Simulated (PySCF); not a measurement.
Gas-phase reaction: 2 C4H8 (cis-2-butene) → 2 C3H7 (i-propyl) + C2H2 (acetylene)

Method: PySCF energies plus ideal-gas RRHO corrections (1 bar). Table values come from the NASA 1993 polynomials. S°(298 K) at PBE0/def2-TZVP differs from the NASA 1993 table for C4H8 (cis-2-butene) (-6 J/mol/K); whether the harmonic model or the table's entry is off was not settled. † marks an energy on the PBE0/def2-TZVP geometry and frequencies. CCSD(T) freezes the core. Open shells (unrestricted): C3H7 (i-propyl) (multiplicity 2); the rest are closed-shell singlets. B3LYP is the form with VWN-RPA correlation. CCSD(T) isn't extrapolated to the basis-set limit. The harmonic model lacks anharmonicity and excited electronic states, which grow with temperature; levels with a mode under 35 cm⁻¹ are left out. Internal rotation in C4H8 (cis-2-butene), C3H7 (i-propyl) is treated as a harmonic vibration of one conformer, which makes the entropy rough. The table's entry may be an old estimate for C4H8 (cis-2-butene), C3H7 (i-propyl) (not checked at source).

ΔH° and ΔS° at 298 K: table 430 kJ, 177 J/K; B3LYP/def2-TZVP† 391 kJ, 197 J/K; BLYP/def2-TZVP† 381 kJ, 197 J/K; CCSD(T)/def2-SVP† 415 kJ, 197 J/K; M06-2X/def2-TZVP† 415 kJ, 197 J/K.

Question: With the heat capacities included, give log10 K at 500, 600, 1000, 1200, 1600 K for each.

Answer: 
```
T (K)  table  B3LYP/def2-TZVP†  BLYP/def2-TZVP†  CCSD(T)/def2-SVP†  M06-2X/def2-TZVP†
-----  -----  ----------------  ---------------  -----------------  -----------------
500    -35.5             -30.4            -29.4              -33.0              -33.0
600    -28.0             -23.6            -22.7              -25.7              -25.7
1000   -12.9              -9.8             -9.3              -11.1              -11.1
1200    -9.2              -6.3             -5.9               -7.4               -7.4
1600    -4.5              -2.1             -1.7               -2.9               -2.9
```
Ten kJ in ΔG° is worth 1.04 decades in K at 500 K and 0.33 at 1600 K. Holding ΔH° and ΔS° at their 298 K values would give -4.8 (table), -2.5 (B3LYP/def2-TZVP†), -2.2 (BLYP/def2-TZVP†) at 1600 K.
